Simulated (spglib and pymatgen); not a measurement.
## HfGeMo: a form to analyse

HfGeMo: orthorhombic, a = 6.9761 Å, b = 3.5263 Å, c = 8.3087 Å, α = 90.00°, β = 90.00°, γ = 90.00°.

Q: Give the spacings of the planes (-1 2 0) and (-1 3 0) and the angle between them.

A: d(-1 2 0) = 1.709 Å, d(-1 3 0) = 1.159 Å, angle between normals 4.6°; both lie in the zone [0 0 -1].

Q: Give the spacings of the planes (1 -1 2) and (-2 2 1) and the angle between them.

A: d(1 -1 2) = 2.509 Å, d(-2 2 1) = 1.546 Å, angle between normals 132.1°; both lie in the zone [-1 -1 0].

Q: Compute d for (-1 0 1) and (-2 2 3) and their interplanar angle.

A: d(-1 0 1) = 5.343 Å, d(-2 2 3) = 1.368 Å, angle between normals 51.8°; both lie in the zone [-2 1 -2].

The structure is the DFT-relaxed one (GGA, GGA+U or r2SCAN) of Materials Project entry mp-1095449. Analysis: spglib and pymatgen, 0.01 Å.
